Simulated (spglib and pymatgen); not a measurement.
This cell was written in a non-standard basis with a shifted origin.

```
CaGe
1.0
    2.27940    -5.38724    -4.02399
    0.00000     0.00000     4.02399
   -2.27940    -5.38724     0.00000
Ca Ge
2 2
Cartesian
 -1.01148  -3.26472   2.12137
  1.26792  -5.71850   0.10937
 -1.01148  -6.37251   2.12137
 -1.01148  -7.99795   0.10937
```

### Question
What is the symmetry of this crystal? Give space group, standard cell and sites.

### Answer
Orthorhombic, point group mmm, Pearson symbol oS8; the primitive cell holds 4 atoms. Sites, in one of the equivalent choices of origin:

Space group Cmcm (No. 63); a = 4.5588 Å, b = 10.7745 Å, c = 4.0240 Å, α = β = γ = 90.00°

| atom | site | symmetry | x | y | z |
|---|---|---|---|---|---|
| Ca | 4c | m2m | 0.0000 | 0.6361 | 0.2500 |
| Ge | 4c | m2m | 0.0000 | 0.0754 | 0.7500 |

Structure: Materials Project mp-2360, relaxed with DFT. (spglib and pymatgen; tolerance 0.01 Å.)
